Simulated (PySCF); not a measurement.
Gas-phase reaction: 6 H3SiGeH3 + i-Si4H10 = 2 Ge3H8 + 5 Si2H6

Method: PySCF energies plus ideal-gas RRHO corrections (1 bar). † marks an energy on the PBE0/def2-TZVP geometry and frequencies; other levels use their own. CCSD(T) freezes the core. 6-31G* has spherical d functions here. All species are closed-shell singlets. B3LYP is the form with VWN-RPA correlation. Ge: all electrons, no relativistic terms. CCSD(T) isn't extrapolated to the basis-set limit. The harmonic model lacks anharmonicity and excited electronic states, which grow with temperature; levels with a mode under 35 cm⁻¹ are left out. Internal rotation in H3SiGeH3, i-Si4H10, Ge3H8, Si2H6 is treated as a harmonic vibration of one conformer, which makes the entropy rough.

ΔH° and ΔS° at 298 K: B3LYP/6-31G* -23 kJ, -21 J/K; B3LYP/def2-TZVP† -28 kJ, -22 J/K; CCSD(T)/def2-SVP† -18 kJ, -22 J/K.

Question: With the heat capacities included, give log10 K (1 bar) at 600, 1000, 1800, 2000, 2500 K from B3LYP/6-31G*, B3LYP/def2-TZVP†, CCSD(T)/def2-SVP†.

Answer: 
```csv
T (K),B3LYP/6-31G*,B3LYP/def2-TZVP†,CCSD(T)/def2-SVP†
600,0.9,1.3,0.4
1000,0.1,0.3,-0.2
1800,-0.5,-0.3,-0.6
2000,-0.5,-0.4,-0.7
2500,-0.6,-0.6,-0.8
```
